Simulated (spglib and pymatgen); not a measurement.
# Eu(In₂Ag)₄ structure problem

A powder of Eu(In2Ag)4 is tetragonal.

Simulated powder pattern, Cu Kα, λ = 1.54184 Å (kinematic, ideal powder, no thermal factors, no anomalous dispersion; the 18 strongest lines at most, above 1 %, up to 2θ = 90°):

```csv
2θ (°),I/Imax (%)
28.72,18
28.99,48
33.39,72
33.63,100
33.70,61
37.54,65
37.75,21
37.82,33
51.05,9.8
54.08,25
58.68,8.0
59.47,13
60.08,32
60.23,24
70.13,13
70.69,13
72.67,8.8
75.49,12
```

Q: Assign Miller indices and find the cell.

A: Centring I, a = b = 10.6369 Å, c = 6.2174 Å, α = β = γ = 90.00°. Lines: 28.72° (002), 28.99° (301), 33.39° (202), 33.63° (321), 33.70° (400), 37.54° (222), 37.75° (411), 37.82° (420), 51.05° (303), 54.08° (323), 58.68° (532), 59.47° (004), 60.08° (602), 60.23° (631), 70.13° (404), 70.69° (642), 72.67° (424), 75.49° (633). The structure behind the pattern has space group I4/mmm (No. 139); the lines alone need not fix it.

Coordinates from mp-1103870 of the Materials Project (computed, not measured). By spglib and pymatgen, symprec 0.01 Å.
